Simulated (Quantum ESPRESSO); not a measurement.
Field gradients of ZnS from the PAW reconstruction of the field gradient on a scalar-relativistic PBE ground state (a modified build of Quantum ESPRESSO, JTH datasets), 20 Ha, k-mesh 7×7×7 through Γ:

```xyz
6
Lattice="1.9031 1.0987 9.3519 -1.9031 1.0987 9.3519 0.0000 -2.1975 9.3519" Properties=species:S:1:pos:R:3 pbc="T T T"
Zn     0.0000     0.0000    28.0550
Zn     0.0000     0.0000     6.2361
Zn     0.0000     0.0000    12.4741
S      0.0000     0.0000     2.3363
S      0.0000     0.0000    14.8092
S      0.0000     0.0000     8.5672
```
Geometry: a computed entry of the Materials Project; it was not checked against measured cells. It is ZnS in R3m, a polytype of 9 double layers; whether this form has been observed was not checked. Stability against distortions was not tested.

Vzz is the sum of three terms, each taken along its main axis: the smooth valence density, the ions (nucleus and frozen core) with the augmentation charges of all other spheres, and the all-electron minus smooth density in the atom's own sphere. The split hangs on the datasets.  Cores are frozen. Against all-electron runs on small test molecules, this scheme's |Vzz| missed by −3 % on S.

| site | smooth valence density | ions and other spheres | own sphere | Vzz (a.u.) |
|---|---|---|---|---|
| S1 (atom 4) | -0.001 | 0.004 | [?] | [?] |
| S2 (atom 5) | 0.003 | -0.001 | [?] | [?] |

Question: Fill in the missing entries.

Answer: 
- S1 (atom 4), own sphere: 0.030
- S1 (atom 4), Vzz (a.u.): 0.032
- S2 (atom 5), own sphere: 0.020
- S2 (atom 5), Vzz (a.u.): 0.022
